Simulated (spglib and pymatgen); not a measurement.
```
Ca
1.0
   -2.24502     2.24502     2.09750
    2.24502    -2.24502     2.09750
    2.24502     2.24502    -2.09750
Ca
1
Direct
  0.00000   0.00000   0.00000
```

Q: Give the reciprocal lattice vectors (with 2π) and the volume of the Brillouin zone.

A: rows in 1/Å:
```
0.0000  1.3994  1.4978
1.3994  0.0000  1.4978
1.3994  1.3994  0.0000
```

Zone volume 5.866 Å⁻³.

Q: Reduce the Γ-centred 12×12×12 Monkhorst–Pack mesh by symmetry and time reversal: how many points are left?

A: 163 of 1728.

Structure: Materials Project mp-166, relaxed with DFT. Worked out with spglib and pymatgen to 0.01 Å.
